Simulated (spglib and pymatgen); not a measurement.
Space group P4/nbm, origin choice 1 (No. 125); a = 5.942 Å, b = 5.942 Å, c = 7.551 Å, α = 90.00°, β = 90.00°, γ = 90.00°

```json
[
 {"atom": "Gd", "site": "2d", "symmetry": "-42m", "x": "0.0000", "y": "0.5000", "z": "0.5000"},
 {"atom": "Ga", "site": "4g", "symmetry": "4..", "x": "0.0000", "y": "0.0000", "z": "0.3399"},
 {"atom": "Ga", "site": "8m", "symmetry": "..m", "x": "0.3044", "y": "0.1956", "z": "0.1531"}
]
```

Expand the sites to the full conventional cell.

14 atoms, in fractional coordinates:

| atom | x | y | z |
|---|---|---|---|
| Gd | 0.0000 | 0.5000 | 0.5000 |
| Gd | 0.5000 | 0.0000 | 0.5000 |
| Ga | 0.0000 | 0.0000 | 0.3399 |
| Ga | 0.0000 | 0.0000 | 0.6601 |
| Ga | 0.5000 | 0.5000 | 0.3399 |
| Ga | 0.5000 | 0.5000 | 0.6601 |
| Ga | 0.1956 | 0.3044 | 0.8469 |
| Ga | 0.1956 | 0.6956 | 0.1531 |
| Ga | 0.3044 | 0.1956 | 0.1531 |
| Ga | 0.3044 | 0.8044 | 0.8469 |
| Ga | 0.6956 | 0.1956 | 0.8469 |
| Ga | 0.6956 | 0.8044 | 0.1531 |
| Ga | 0.8044 | 0.3044 | 0.1531 |
| Ga | 0.8044 | 0.6956 | 0.8469 |

The structure is the DFT-relaxed one (GGA, GGA+U or r2SCAN) of Materials Project entry mp-1104838. (spglib and pymatgen; tolerance 0.01 Å.)
